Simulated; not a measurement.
# TiO2 (C2/m): the dielectric response by several routes, part 2 of 2

Aim: the electronic dielectric constant of TiO2 (C2/m) by perturbation theory, a sum over states and the RPA step of G0W0.

Linear response on LDA, plane waves, PAW. Known limits of the many-body steps: not at the basis limit; coarse k mesh.

So far. Step 2 (Response to a homogeneous field): One over ε∞ averages 0.16, under the quarter of exact exchange in PBE0, which by this rule of thumb may open the gap too far.

### Step 3. Independent-particle spectrum

The independent-particle spectrum shows where the oscillator strength lies, before excitons and local fields.

This step: independent-particle optics on LDA, plane waves, PAW; PAW set soft_1.

input.yaml

```yaml
crystal:
  lattice:
    - [6.1535771931, -1.8834685, 0.0]
    - [6.1535771931, 1.8834685, 0.0]
    - [-1.9283261078, 0.0, 6.3289668713]
  atoms:
    - { symbol: Ti, position: [0.804714, 0.804714, 0.716238] }
    - { symbol: Ti, position: [0.099929, 0.099929, 0.710398] }
    - { symbol: Ti, position: [0.195286, 0.195286, 0.283762] }
    - { symbol: Ti, position: [0.900071, 0.900071, 0.289602] }
    - { symbol: O, position: [0.0583525, 0.0583525, 0.369979] }
    - { symbol: O, position: [0.638069, 0.638069, 0.706603] }
    - { symbol: O, position: [0.1328115, 0.1328115, 0.004709] }
    - { symbol: O, position: [0.9416475, 0.9416475, 0.630021] }
    - { symbol: O, position: [0.7365115, 0.7365115, 0.3475] }
    - { symbol: O, position: [0.8671885, 0.8671885, 0.995291] }
    - { symbol: O, position: [0.2634885, 0.2634885, 0.6525] }
    - { symbol: O, position: [0.361931, 0.361931, 0.293397] }
kpoints:
  mp_grid: { grid: [6, 6, 4] }
hamiltonian:
  xc: lda
  pseudopotentials: { kind: paw, paw: { folder: soft_1 }, xc_functional: pbe }
scf:
  occupations: { method: fixed }
  n_extra_bands: 100
output:
  optics: { e_range: [0, 25], de: 0.1, sigma: 0.2 }
```

Started as:

```console
$ dft run input.yaml --threads 3 --pin off --max-ram 92160MiB --backend cuda --events-out ev --progress --plain --runs-dir out --devices 1 --max-vram 13GiB
```

Numbers of over 12 decimals in the logs are rounded to 6 here.

The program printed:

```text
[...]
GPUs: using 1 of 1 available (devices: 1).
[...]
GPU FFT provider: cuFFT
GPU libraries: cuBLAS 13.8.2, cuFFT 12.4.0, cuSOLVER 12.3.4
Crystal: 12 atoms, lattice volume = 146.706 Å³
Basis set: ecut = 420 eV, 2869 PW (Γ)
Bands: 148, of which v1, the nominal top of the filled ones, is band 48 counted from 1 (47 counted from 0)
Symmetry: 4 space group operations
[...]
k-points: 47 of 144
[...]
GPU buffer pool allocated for 91125 grid points (all kernels)
[...]
SCF iter   1: F=—  HF=-14261.519654 eV  |F-HF|=—  |Δ(HF+E_count)|=         —  Δρ=4.91e-2  dr2=4.30e0  ethr=3.10e-3  ⟨swp⟩=4.0  Hψ=23288  notcnv=0  defer=4521
[...]
SCF iter  19: F=-14260.550411 eV  HF=-14260.550411 eV  |F-HF|=3.64e-12  |Δ(HF+E_count)|=  7.28e-12  Δρ=4.83e-8  dr2=4.25e-12  ethr=1.00e-12  ⟨swp⟩=2.0  Hψ=8640  notcnv=0
SCF 1 converged in 19 iterations: F = -14260.550411 eV  dr2 = 4.25e-12
[...]
Optics k sum: 0 of 47 k-points
Optics k sum: 3 of 47 k-points
[...]
Optics k sum: 47 of 47 k-points
[...]
SCF converged after 19 iterations
Free energy (F): -14260.550411 eV
[...]
Internal energy: -14260.550411 eV  (E = F + TS)
E sigma→0 (E₀):  -14260.550411 eV
Fermi energy:    5.699984 eV
[...]
--- Band table (eV; the first three rows and the last of 47) ---
  k-point 0: bands = [... 44 lower, 4.9479, 4.9503, 5.3520, 5.5263, 8.3713, 8.7221, 8.9709, 8.9750, ... 96 higher]
  k-point 1: bands = [... 44 lower, 4.9929, 5.0178, 5.2872, 5.3733, 8.4188, 8.7679, 8.9259, 8.9781, ... 96 higher]
  k-point 2: bands = [... 44 lower, 5.0046, 5.0405, 5.1131, 5.2710, 8.4874, 8.7509, 8.9131, 9.0392, ... 96 higher]
  k-point 46: bands = [... 44 lower, 4.8583, 5.2933, 5.4851, 5.5089, 8.6312, 8.7466, 8.8798, 9.0444, ... 96 higher]
```

Wall time 1.9 min (1 × NVIDIA H100 80GB HBM3 (shared by 6 runs) with 3 threads of AMD EPYC 7R13 (Zen 3), shared host); peak memory 3.9 GiB; 2.9 min of CPU time.

Numbers from this step:

| Item | Value |
| --- | --- |
| ε∞ without local fields (xx, yy, zz) | 6.360, 6.476, 6.858 |
| electrons in the f-sum (xx, yy, zz) | 61.05, 61.12, 60.95 |
| bands in the explicit sum (the static value is completed to all bands) | 148 |

The sum gives ε∞ = 6.36, 6.48 and 6.86 without local fields.

Independent particles, no local fields, Gaussian width 0.2 eV. Table of ε₂ by photon energy; read off at these points:

| photon energy (eV) | xx | yy | zz |
| --- | --- | --- | --- |
| 2.00 | 0 | 0 | 0 |
| 2.50 | 3.2e-4 | 0.0212 | 8.1e-5 |
| 3.00 | 1.10 | 3.09 | 0.676 |
| 3.50 | 7.93 | 8.47 | 8.20 |
| 3.80 | 9.50 | 8.32 | 12.8 |
| 4.00 | 9.28 | 7.94 | 13.7 |
| 4.20 | 8.92 | 7.64 | 15.2 |
| 4.50 | 7.45 | 8.44 | 12.4 |
| 4.60 | 6.74 | 8.68 | 10.2 |
| 5.00 | 6.94 | 7.27 | 4.50 |
| 5.50 | 4.58 | 5.40 | 4.76 |
| 6.00 | 4.22 | 4.79 | 5.08 |
| 6.50 | 6.34 | 5.16 | 6.02 |
| 7.00 | 6.68 | 5.35 | 5.63 |
| 7.40 | 8.49 | 4.96 | 6.34 |
| 7.50 | 8.15 | 4.99 | 6.72 |
| 8.00 | 4.80 | 4.57 | 5.15 |
| 8.50 | 3.83 | 3.73 | 3.77 |
| 9.00 | 2.72 | 2.75 | 2.58 |
| 9.50 | 2.00 | 1.79 | 1.68 |
| 10.00 | 1.49 | 1.41 | 1.26 |
| 10.50 | 0.988 | 1.20 | 1.14 |
| 11.00 | 0.658 | 1.14 | 0.925 |
| 11.50 | 0.688 | 1.04 | 0.692 |
| 12.00 | 1.23 | 1.02 | 0.670 |
| 12.50 | 0.862 | 0.910 | 0.856 |
| 13.00 | 0.799 | 0.917 | 1.17 |
| 13.50 | 0.971 | 0.996 | 1.16 |
| 14.00 | 1.01 | 1.01 | 1.05 |
| 14.50 | 1.03 | 0.943 | 1.02 |
| 15.00 | 1.10 | 0.908 | 1.10 |
| 15.50 | 1.10 | 0.881 | 0.856 |
| 16.00 | 1.03 | 1.08 | 0.936 |
| 16.50 | 1.04 | 1.10 | 1.18 |
| 17.00 | 1.18 | 1.18 | 1.22 |
| 17.50 | 1.16 | 1.28 | 1.14 |
| 18.00 | 1.20 | 1.34 | 1.22 |
| 18.50 | 1.38 | 1.39 | 1.44 |
| 19.00 | 1.39 | 1.31 | 1.68 |
| 19.50 | 1.44 | 1.38 | 1.48 |
| 19.70 | 1.53 | 1.56 | 1.39 |
| 20.00 | 1.45 | 1.84 | 1.42 |
| 20.50 | 1.22 | 1.46 | 1.24 |
| 21.00 | 1.28 | 1.33 | 1.10 |
| 21.50 | 1.08 | 1.07 | 1.11 |
| 22.00 | 0.959 | 0.908 | 1.05 |
| 22.50 | 0.896 | 0.749 | 0.982 |
| 23.00 | 0.806 | 0.736 | 0.830 |
| 23.50 | 0.836 | 0.838 | 0.821 |
| 24.00 | 0.808 | 0.754 | 0.751 |
| 24.50 | 0.687 | 0.789 | 0.677 |
| 25.00 | 0.626 | 0.699 | 0.576 |

The loss function has structure finer than the step of the table below, so its rows give means over 1 eV, whole bins alone (the curve runs from 0 to 25 eV). Peaks (eV: height): xx 11.1: 1.59, 12.4: 0.915; yy 11.6: 0.896, 22.4: 1.04, 24.7: 0.916; zz 11.5: 1.37.

Independent particles, no local fields, Gaussian width 0.2 eV. Loss function against photon energy; means over each step:

| photon energy (eV) | xx | yy | zz |
| --- | --- | --- | --- |
| 2 | 0 | 1.6e-5 | 0 |
| 3 | 0.0123 | 0.0219 | 0.00822 |
| 4 | 0.0758 | 0.0788 | 0.0520 |
| 5 | 0.140 | 0.130 | 0.173 |
| 6 | 0.147 | 0.180 | 0.158 |
| 7 | 0.126 | 0.187 | 0.162 |
| 8 | 0.172 | 0.217 | 0.175 |
| 9 | 0.273 | 0.314 | 0.267 |
| 10 | 0.485 | 0.639 | 0.581 |
| 11 | 1.20 | 0.860 | 1.07 |
| 12 | 0.749 | 0.810 | 0.890 |
| 13 | 0.670 | 0.631 | 0.540 |
| 14 | 0.530 | 0.565 | 0.599 |
| 15 | 0.505 | 0.500 | 0.579 |
| 16 | 0.502 | 0.408 | 0.444 |
| 17 | 0.466 | 0.417 | 0.468 |
| 18 | 0.459 | 0.444 | 0.436 |
| 19 | 0.503 | 0.487 | 0.481 |
| 20 | 0.599 | 0.492 | 0.627 |
| 21 | 0.710 | 0.739 | 0.762 |
| 22 | 0.866 | 0.975 | 0.827 |
| 23 | 0.900 | 0.866 | 0.970 |
| 24 | 0.954 | 0.845 | 1.05 |

Independent particles, no local fields, Gaussian width 0.2 eV. The ε₁ by photon energy:

| photon energy (eV) | xx | yy | zz |
| --- | --- | --- | --- |
| 0.0 | 6.31 | 6.43 | 6.81 |
| 0.5 | 6.36 | 6.49 | 6.87 |
| 1.0 | 6.53 | 6.67 | 7.06 |
| 1.5 | 6.84 | 7.04 | 7.43 |
| 2.0 | 7.40 | 7.71 | 8.07 |
| 2.5 | 8.49 | 9.21 | 9.29 |
| 3.0 | 11.6 | 12.3 | 12.7 |
| 3.5 | 11.8 | 8.78 | 15.1 |
| 4.0 | 6.06 | 5.73 | 8.56 |
| 4.5 | 2.82 | 4.69 | -1.55 |
| 5.0 | 2.96 | 1.82 | -0.519 |
| 5.5 | 1.55 | 1.09 | 2.14 |
| 6.0 | 3.77 | 1.79 | 2.80 |
| 6.5 | 3.59 | 1.62 | 1.77 |
| 7.0 | 2.36 | 0.837 | 1.56 |
| 7.5 | -0.789 | 0.409 | 0.570 |
| 8.0 | -1.69 | -0.317 | -1.67 |
| 8.5 | -2.03 | -1.21 | -1.85 |
| 9.0 | -1.52 | -1.21 | -1.79 |
| 9.5 | -1.39 | -0.960 | -1.39 |
| 10.0 | -1.02 | -0.437 | -0.678 |
| 10.5 | -0.622 | -0.120 | -0.419 |
| 11.0 | -0.0955 | 0.223 | -0.160 |
| 11.5 | 0.499 | 0.293 | 0.162 |
| 12.0 | 0.702 | 0.529 | 0.594 |
| 12.5 | 0.471 | 0.611 | 0.891 |
| 13.0 | 0.769 | 0.811 | 0.938 |
| 13.5 | 0.939 | 0.869 | 0.821 |
| 14.0 | 0.934 | 0.874 | 0.738 |
| 14.5 | 0.976 | 0.891 | 0.931 |
| 15.0 | 0.992 | 0.969 | 0.764 |
| 15.5 | 0.957 | 1.17 | 0.922 |
| 16.0 | 0.983 | 1.22 | 1.16 |
| 16.5 | 1.11 | 1.21 | 1.17 |
| 17.0 | 1.05 | 1.16 | 1.03 |
| 17.5 | 1.05 | 1.20 | 1.06 |
| 18.0 | 1.09 | 1.11 | 1.16 |
| 18.5 | 1.01 | 0.986 | 1.15 |
| 19.0 | 0.889 | 0.933 | 0.904 |
| 19.5 | 0.913 | 1.11 | 0.577 |
| 20.0 | 0.554 | 0.788 | 0.611 |
| 20.5 | 0.583 | 0.396 | 0.360 |
| 21.0 | 0.475 | 0.279 | 0.463 |
| 21.5 | 0.384 | 0.288 | 0.465 |
| 22.0 | 0.430 | 0.308 | 0.399 |
| 22.5 | 0.395 | 0.408 | 0.348 |
| 23.0 | 0.523 | 0.596 | 0.395 |
| 23.5 | 0.489 | 0.590 | 0.382 |
| 24.0 | 0.472 | 0.552 | 0.407 |
| 24.5 | 0.432 | 0.525 | 0.393 |
| 25.0 | 0.472 | 0.576 | 0.425 |

### Step 4. RPA screening from the G0W0 run

G0W0 replaces the xc potential by the self-energy, built once from these orbitals. Only a window of levels is corrected, while the sums run over the empty bands that the input names. This step takes PAW set soft_1 files.

This step: G0W0 on LDA, plane waves, PAW; PAW set soft_1.

Changes to input.yaml since step 3:

```diff
@@ -19,3 +19,3 @@
 kpoints:
-  mp_grid: { grid: [6, 6, 4] }
+  mp_grid: { grid: [4, 4, 2] }
 hamiltonian:
@@ -25,4 +25,7 @@
   occupations: { method: fixed }
-  n_extra_bands: 100
-output:
-  optics: { e_range: [0, 25], de: 0.1, sigma: 0.2 }
+gw:
+  n_empty_bands: 804
+  ecut_chi: 180.0
+  qp_bands: [v4, c4]
+  qp_kpoints: band_edges
+  screening: { model: contour_deformation }
```

The program printed:

```text
GPUs: using 1 of 1 available (devices: 1).
[...]
GPU FFT provider: cuFFT
GPU libraries: cuBLAS 13.8.2, cuFFT 12.4.0, cuSOLVER 12.3.4
Crystal: 12 atoms, lattice volume = 146.706 Å³
Basis set: ecut = 420 eV, 2869 PW (Γ)
Bands: 60, of which v1, the nominal top of the filled ones, is band 48 counted from 1 (47 counted from 0)
Symmetry: 4 space group operations
[...]
k-points: 14 of 32
[...]
0    52      8.9740   -14.1756    -7.1433   -22.7479  0.7085    10.4546    10.4030  root
[...]
13    49      8.6306   -13.5954    -6.9280   -21.8942  0.7132    10.0460    10.0014  root
    13    50      8.7454   -13.6158    -7.3780   -22.4204  0.7070    10.2243    10.1721  root
    13    51      8.8792   -13.3503    -7.4030   -22.1617  0.7062    10.3395    10.2876  root
    13    52      9.0433   -13.6137    -7.2339   -22.2536  0.7062    10.5015    10.4494  root
[key lines of the parts left out:]
SCF converged after 13 iterations
Free energy (F): -14260.539991 eV
Fermi energy:    5.701943 eV
```

The job ended after 93 s (1 × NVIDIA H100 80GB HBM3 (shared by 6 runs) with 3 threads; peak memory 3.1 GiB).

This step gave:

| Item | Value |
| --- | --- |
| bands summed | 852 |
| RPA ε∞ on this mesh (eigenvalues) | 5.870, 6.107, 6.237 |
| plane waves in the screening matrix | 797 |
| G0W0 gap on the mesh | 4.381 eV |
| k of the valence top | 0.25, -0.25, -0.5 |
| k of the conduction bottom | 0, 0, 0 |
| starting gap on the mesh | 2.669 eV |
| least direct G0W0 gap on the computed points | 4.583 eV |

The gap on the mesh goes from 2.67 eV to 4.38 eV, a correction of +1.71 eV. Between the two edge states, bare exchange in place of the xc potential would open the gap by 13.05 eV, and correlation takes back 11.34 eV.

Mean over the mesh in bins of 0.25 1/Å. The static inverse dielectric function, diagonal by length of q+G:

length of q+G (Å⁻¹), static inverse dielectric function, diagonal and a bar from the least value:
```
     0.27      0.187 
     0.52      0.233 ##
     0.75      0.287 ####
     1.28      0.440 ##########
     1.51      0.504 ############
     1.75      0.568 ###############
     2.00      0.625 #################
     2.51      0.723 ####################
     2.75      0.758 ######################
     3.00      0.790 #######################
     3.25      0.817 ########################
     3.76      0.858 ##########################
     4.00      0.874 ##########################
     4.25      0.888 ###########################
     4.50      0.901 ###########################
     5.01      0.923 ############################
     5.25      0.933 ############################
     5.50      0.941 #############################
     5.75      0.949 #############################
     6.26      0.962 ##############################
     6.50      0.968 ##############################
     6.75      0.972 ##############################
```

### Step 5. The values together

Times are wall times on 1 × NVIDIA H100 80GB HBM3 (shared by 6 runs) with 3 threads of AMD EPYC 7R13 (Zen 3), shared host, good to a factor of about two.

| method | mesh | ε∞, low | middle | high | mean | time |
| --- | --- | --- | --- | --- | --- | --- |
| perturbation theory (local fields and xc kernel) | 6×6×4 (response on 144 points) | 6.00 | 6.25 | 6.32 | 6.19 | 77 s |
| sum over states (no local fields) | 6×6×4 | 6.36 | 6.48 | 6.86 | 6.56 | 1.9 min |
| RPA with local fields, on the GW mesh | 4×4×2 | 5.87 | 6.11 | 6.24 | 6.07 | 93 s |

### Step 6. Summary of results

```yaml
perturbation_theory_local_fields_and_xc_kernel: 6.00, 6.25, 6.32
sum_over_states_no_local_fields: 6.36, 6.48, 6.86
rpa_with_local_fields_on_the_gw_mesh: 5.87, 6.11, 6.24
```

Mean Born effective charge: Ti1 5.75, Ti2 6.12, O5 -3.14, O6 -3.06, O7 -2.71, O9 -2.96 e. Distinct peaks of the ε₂ (xx) stand at 3.8 and 7.4 eV; the one at 3.8 eV is strongest. Distinct peaks of the loss function (xx) stand at 11.1 and 12.4 eV; the one at 11.1 eV is strongest. The sum without local fields gives 6.56 in the mean against 6.19 by perturbation theory; local fields lower ε∞ and the xc kernel gives part of it back, though the sum also carries the error of its own mesh. The RPA values on the 4×4×2 mesh average 0.98 times those of perturbation theory (means 6.07 and 6.19). Without the xc kernel RPA should lie a little lower, and the mean does, by little. LDA usually puts the gap too low, which tends to raise ε∞. Ions are clamped, so the lattice part of the static constant is not in these numbers.

[Paths, hosts, dates, memory and timing lines, banners, echoed tables and standing remarks are left out of the program output.]

[Logs are printed without paths, hosts, clocks, repeated set-up lines and the standing remarks that a program may print on its own settings, such as how far it seeks lower states.]

[Runs of the session that timed out or met a known fault of the program may be left out.]

[Cells called generated may have been cut or substituted from an entry of the Crystallography Open Database or the Materials Project.]

[Hosts, paths, dates, database ids (printed as entryN), source tags and the programs' standing remarks are cut or masked in the printed files.]
